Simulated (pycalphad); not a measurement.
# Effect of Ni content in Cu-Ni

Computed with pycalphad from the COST 507 light-alloy database (1999), at 1 atm. The data set is of 1999 and partly superseded. Phase fractions are per mole of atoms. Kinetics are ignored, which matters at the lower temperatures.

One of these alloys has its liquidus at 1143 °C, its solidus at 1123 °C, and holds fcc 1.00 at 277 °C. Which?
A) Cu-3.75Ni (at.%)
B) Cu-10Ni (at.%)
C) Cu-1.25Ni (at.%)
D) Cu-20Ni (at.%)
E) Cu-5Ni (at.%)

B, Cu-10Ni (at.%). The others: Cu-1.25Ni (at.%), liquidus 1092, solidus 1090; Cu-3.75Ni (at.%), liquidus 1107, solidus 1100; Cu-5Ni (at.%), liquidus 1115, solidus 1104; Cu-20Ni (at.%), liquidus 1194, solidus 1160
